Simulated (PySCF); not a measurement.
Gas-phase reaction: c-Si₃H₆ + 3 F ⇌ SiF₃ + 2 SiH₃

Computed with PySCF (xtb for GFN2) and rigid-rotor harmonic-oscillator thermochemistry at 1 bar. † marks an energy on the PBE0/def2-TZVP geometry and frequencies; other levels use their own. MP2 and CCSD(T) freeze the core. Open shells (unrestricted): F (multiplicity 2, electronic degeneracy 6), SiF₃ (multiplicity 2), SiH₃ (multiplicity 2); the rest are closed-shell singlets. GFN2 has no spin-polarisation term. Spin-orbit splitting is ignored; it lowers the true energy and changes the entropy of F. c-Si₃H₆: computed as isolated molecules; such fragments, hydroxides, amides, oligomers or adducts are transient or little studied in the gas. MP2 isn't extrapolated to the basis-set limit; its ΔH°(298 K) is -1069.7 kJ in def2-SVP and -1168.6 kJ in def2-TZVPP. CCSD(T) isn't extrapolated to the basis-set limit; its ΔH°(298 K) is -977.1 kJ in def2-SVP and -1069.8 kJ in def2-TZVPP. The harmonic model lacks anharmonicity and excited electronic states, which grow with temperature; levels with a mode under 35 cm⁻¹ are left out.

```csv
level,"ΔE electronic, kJ","ΔH°(298 K), kJ","ΔS°(298 K), J/K","ΔG°(800 K), kJ"
BLYP/def2-TZVP†,-1135,-1135,-72,-1069
CCSD(T)/def2-SVP†,-978,-977,-72,-911
GFN2-xTB,-1075,-1070,-73,-1003
MP2/def2-SVP†,-1070,-1070,-72,-1004
PBE/def2-TZVP†,-1109,-1109,-72,-1043
PBE0/def2-TZVP,-1053,-1053,-72,-987
r2SCAN/def2-TZVP†,-1108,-1107,-72,-1041
ωB97M-V/def2-TZVP†,-1077,-1077,-72,-1011
```
ΔH° is lowest at BLYP/def2-TZVP† and highest at CCSD(T)/def2-SVP†. No reference value is set beside these.
